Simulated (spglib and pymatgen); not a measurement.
Space group Fd-3m, origin choice 1 (No. 227); a = b = c = 8.1289 Å, α = β = γ = 90.00°

| atom | site | symmetry | x | y | z |
|---|---|---|---|---|---|
| La | 8a | -43m | 0.0000 | 0.0000 | 0.0000 |
| Al | 16d | .-3m | 0.6250 | 0.6250 | 0.6250 |

The cell is strained by -3 % along [111]; perpendicular directions and fractional coordinates are kept.

Question: Give the symmetry of the changed crystal and its independent sites.

Answer: Trigonal, point group -3m (order 12, from 48), Pearson symbol hR6. Sites in one of the equivalent settings:

Space group R-3m, hexagonal axes (No. 166); a = 5.7480 Å, b = 5.7480 Å, c = 13.6573 Å, α = 90.00°, β = 90.00°, γ = 120.00°

| atom | site | symmetry | x | y | z |
|---|---|---|---|---|---|
| La | 6c | 3m | 0.0000 | 0.0000 | 0.1250 |
| Al | 3b | -3m | 0.0000 | 0.0000 | 0.5000 |
| Al | 9e | .2/m | 0.0000 | 0.5000 | 0.0000 |

Coordinates from mp-2694 of the Materials Project (computed, not measured). By spglib and pymatgen, symprec 0.01 Å.
